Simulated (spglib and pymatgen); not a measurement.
Space group P4/mbm (No. 127); a = b = 7.6018 Å, c = 3.5759 Å, α = β = γ = 90.00°

```json
[
 {"atom": "Lu", "site": "4h", "symmetry": "m.2m", "x": "0.1687", "y": "0.3313", "z": "0.5000"},
 {"atom": "Cd", "site": "2a", "symmetry": "4/m..", "x": "0.0000", "y": "0.0000", "z": "0.0000"},
 {"atom": "Pd", "site": "4g", "symmetry": "m.2m", "x": "0.3684", "y": "0.1316", "z": "0.0000"}
]
```

### Question
Describe the stacking of atomic layers parallel to (110) and the surface mesh of an ideal cut.

### Answer
Surface mesh 3.576 Å × 10.751 Å, angle 90.0°, area 38.44 Å². The stacking repeats (up to a lateral shift) every 5.375 Å. Layers (atoms within 0.1 Å grouped), per mesh:

```tsv
layer	height (Å)	atoms	gap to next (Å)
1	0.00	Lu2 Pd2	1.42
2	1.42	Pd	0.40
3	1.81	Lu	0.87
4	2.69	Cd2	0.87
5	3.56	Lu	0.40
6	3.96	Pd	1.42
```

The structure is the DFT-relaxed one (GGA, GGA+U or r2SCAN) of Materials Project entry mp-1205869. By spglib and pymatgen, symprec 0.01 Å.
